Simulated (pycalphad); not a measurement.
# Freezing of Mg-Al-Cu alloys with rising Cu

Source of the numbers: pycalphad with the COST 507 light-alloy database (1999); pressure 1 atm. These are 1990s assessments: newer ones move some temperatures and phases. Phase fractions are per mole of atoms.

Scheil-Gulliver runs (no diffusion in the solid, steps of 2 K) beside full equilibrium.

| alloy | liquidus (°C) | Scheil, half solid (°C) | Scheil, 80 % solid (°C) | Scheil, invariant end (°C) | liquid left at that end | equilibrium solidus (°C) |
|---|---|---|---|---|---|---|
| Mg-11.25Al-1.409Cu (wt.%) | 587 | 542 | 427 | 425 | 0.19 | 440 |
| Mg-11.15Al-2.795Cu (wt.%) | 584 | 536 | 443 | 425 | 0.15 | 449 |
| Mg-11.06Al-4.156Cu (wt.%) | 581 | 529 | 449 | 425 | 0.13 | 457 |
| Mg-10.96Al-5.494Cu (wt.%) | 578 | 521 | 453 | 425 | 0.11 | 457 |
| Mg-10.78Al-8.104Cu (wt.%) | 571 | 506 | 462 | 425 | 0.09 | 460 |
